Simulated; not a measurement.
Worked example: self-consistent single point of a (110) slab of TiAl (cut from a parent of space group no. 123; 10 atoms in the cell) in the unnamed code.

Level of theory: PBE (plane waves, PAW; the unnamed code).

```yaml
crystal:
  lattice:
    - [4.09035, 0.00000, 0.00000]
    - [0.00000, 4.02224, 0.00000]
    - [0.00000, 0.00000, 22.04452]
  atoms:
    - { symbol: Ti, position: [0.00000, 0.75000, 0.31754] }
    - { symbol: Al, position: [0.50000, 0.25000, 0.31754] }
    - { symbol: Ti, position: [0.00000, 0.25000, 0.40877] }
    - { symbol: Al, position: [0.50000, 0.75000, 0.40877] }
    - { symbol: Ti, position: [0.00000, 0.75000, 0.50000] }
    - { symbol: Al, position: [0.50000, 0.25000, 0.50000] }
    - { symbol: Ti, position: [0.00000, 0.25000, 0.59123] }
    - { symbol: Al, position: [0.50000, 0.75000, 0.59123] }
    - { symbol: Ti, position: [0.00000, 0.75000, 0.68246] }
    - { symbol: Al, position: [0.50000, 0.25000, 0.68246] }
```

Reference input (self-consistent single point, DFT, PBE, plane waves, default PAW files): basis.ecutwfc = 420 eV; kpoints.mp_grid.grid = 5 6 1; hamiltonian.xc = pbe; hamiltonian.pseudopotentials = {kind: paw} (the program's default PAW files); scf.occupations.method = gaussian; scf.occupations.width = 0.1 eV. This run's input differs from it in these lines:

Input for the unnamed code:
```diff
@@ -20,3 +20,3 @@
   mp_grid:
-    grid: [5, 6, 1]
+    grid: [9, 10, 1]
 hamiltonian:
```

Log, with long lists cut:

```
SCF iter   1: F=—  HF=-15186.493922 eV  |F-HF|=—  |Δ(HF+E_count)|=         —  Δρ=3.64e-3  dr2=3.98e-1  ethr=1.77e-3  ⟨swp⟩=7.3  Hψ=6482  notcnv=0
all-band conjugate gradients solve this SCF's bands
preconditioner: auto → LDOS
SCF iter   2: F=—  HF=-15186.483204 eV  |F-HF|=—  |Δ(HF+E_count)|=   1.07e-2  Δρ=1.48e-3  dr2=5.66e-2  ethr=5.31e-4  ⟨swp⟩=2.0  Hψ=1838  notcnv=0  defer=32
SCF iter   3: F=—  HF=-15186.482982 eV  |F-HF|=—  |Δ(HF+E_count)|=   2.23e-4  Δρ=3.34e-4  dr2=6.93e-4  ethr=7.54e-5  ⟨swp⟩=1.8  Hψ=1506  notcnv=0  defer=32
SCF iter   4: F=—  HF=-15186.482946 eV  |F-HF|=—  |Δ(HF+E_count)|=   3.63e-5  Δρ=1.04e-4  dr2=2.78e-5  ethr=9.23e-7  ⟨swp⟩=2.9  Hψ=2036  notcnv=0  defer=32
SCF iter   5: F=—  HF=-15186.483043 eV  |F-HF|=—  |Δ(HF+E_count)|=   9.70e-5  Δρ=2.93e-5  dr2=7.82e-6  ethr=3.70e-8  ⟨swp⟩=3.3  Hψ=2946  notcnv=0  defer=21
SCF iter   6: F=-15186.483044 eV  HF=-15186.483043 eV  |F-HF|=2.49e-7  |Δ(HF+E_count)|=   6.51e-7  Δρ=5.68e-6  dr2=9.82e-8  ethr=1.33e-10  ⟨swp⟩=14.6  Hψ=8035  notcnv=0
SCF 1 converged in 6 iterations: F = -15186.483044 eV  dr2 = 9.82e-8
Free energy (F): -15186.483044 eV
Internal energy: -15186.439944 eV  (E = F + TS)
E sigma→0 (E₀):  -15186.461494 eV
Entropy (-TS):   -0.043100 eV (-4.310 meV/atom)
Fermi energy:    2.813006 eV
--- Forces (eV/Å), atoms counted from 1 ---
  atom   1  Ti     0.00000000     0.00000000     0.44097070
  atom   2  Al     0.00000000     0.00000000     0.15608191
  atom   3  Ti     0.00000000     0.00000000     0.01272912
  atom   4  Al     0.00000000     0.00000000    -0.36820363
  atom   5  Ti     0.00000000     0.00000000     0.00000000
  atom   6  Al     0.00000000     0.00000000     0.00000000
  atom   7  Ti     0.00000000     0.00000000    -0.01272912
  atom   8  Al     0.00000000     0.00000000     0.36820363
  atom   9  Ti     0.00000000     0.00000000    -0.44097070
  atom  10  Al     0.00000000     0.00000000    -0.15608191
--- Stress (GPa, compression-positive) ---
       -2.333110       0.000000       0.000000
        0.000000      -3.772026       0.000000
        0.000000       0.000000      -1.489620
  P = ⅓ Tr σ = -2.5316 GPa (-25.316 kbar)
  The stress holds the Pulay correction. Without it, at fixed plane waves, as pw.x and ABINIT print it: P = -2.5505 GPa
```

The run converged in 6 iterations. Against the reference run the free energy falls by 1.4 meV/atom and the largest force moves little (0.449 to 0.441 eV/Å).

The starting cell has typed, rounded lattice constants, without a prior relaxation at this level. The slab is cut from that crystal, and its faces are unrelaxed. Its lattice was rescaled by up to half a per cent. Spin polarisation is off.
